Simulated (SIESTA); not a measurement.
SIESTA 5.4.2, DFT, PBE, numerical atomic orbitals DZP, PseudoDojo PBE standard norm-conserving (rewritten from UPF to PSML): Y3Sb4Au3, supercell, atoms displaced (from the phase in space group 220, mp-13654) (Y6Sb8Au6), 20 atoms. Basis and mesh were picked for this test and aren't claimed converged.

```
Quantity                                                         Value
----------------------------  ----------------------------------------
cell                          8.58, 8.58, 8.58 Å; 109.5, 109.5, 109.5°
distance to the nearest atom                            2.74 to 3.02 Å
task                                                               scf
k mesh                                                           4×4×4
PAO.BasisSize                                                      DZP
PAO.EnergyShift                                                0.01 Ry
MeshCutoff                                                      300 Ry
ElectronicTemperature                                            300 K
MaxSCFIterations                                                   200
SCF.DM.Tolerance                                                0.0001
Diag.ParallelOverK                                                true
SolutionMethod                                        diagon (default)
Diag.Algorithm                            Divide-and-Conquer (default)
SCF.H.Tolerance                                     0.001 eV (default)
k-points                                                            44
basis orbitals                                                     372
electrons                                                          300
real-space mesh                                               80×80×80
```

Settings of this run: SCF.Mixer.Method = Pulay, SCF.Mixer.Weight = 0.01, SCF.Mixer.History = 6, SCF.Mix = Hamiltonian, SCF.Mixer.Variant = stable, SCF.Mix.First = true; 2 ranks.

```tsv
iteration	FreeEng (eV)	dDmax	dHmax (eV)
1	-50449.824887	1.619171	36.325033
2	-50478.001383	0.044253	33.861957
3	-50638.691877	0.377409	9.168306
4	-50634.672263	0.343585	9.677537
5	-50628.660749	0.058623	12.011028
6	-50636.750163	0.292444	9.218609
7	-50641.960605	0.261130	8.290175
8	-50644.639669	0.036288	6.716038
9	-50649.316045	0.161784	2.151539
10	-50649.734511	0.021670	0.796607
11	-50647.259216	0.083076	4.350560
12	-50649.624371	0.093196	1.316080
13	-50649.819371	0.026536	0.398815
14	-50649.840739	0.006213	0.021014
15	-50649.837806	0.002034	0.156851
16	-50649.841351	0.002928	0.051548
17	-50649.841420	0.000926	0.030737
18	-50649.841579	0.000515	0.013606
19	-50649.841603	0.000174	0.015920
20	-50649.841611	0.000032	0.016083
21	-50649.841658	0.000393	0.005048
22	-50649.841659	0.000012	0.005216
23	-50649.841676	0.000332	0.003012
24	-50649.841676	0.000011	0.002969
25	-50649.841682	0.000290	0.001024
26	-50649.841682	0.000003	0.000989
```

It converged after 26 SCF iterations.

Problem. Which change of one setting makes this cycle converge in far fewer steps?

Solution. One answer among several that fit: SCF.Mixer.Weight = 0.35 (11 SCF iterations) or SCF.Mixer.Weight = 0.25 (12 SCF iterations) or SCF.Mixer.Weight = 0.5 (13 SCF iterations) or SCF.Mixer.Weight = 0.15 (13 SCF iterations), all else kept. The other changes of this size gave: SCF.Mixer.Weight = 0.02 (31). The first change moves the result by: energy under 0.001 meV/atom, forces (largest component) 0.13 meV/Å, pressure under 0.001 GPa. Counts are of single runs.
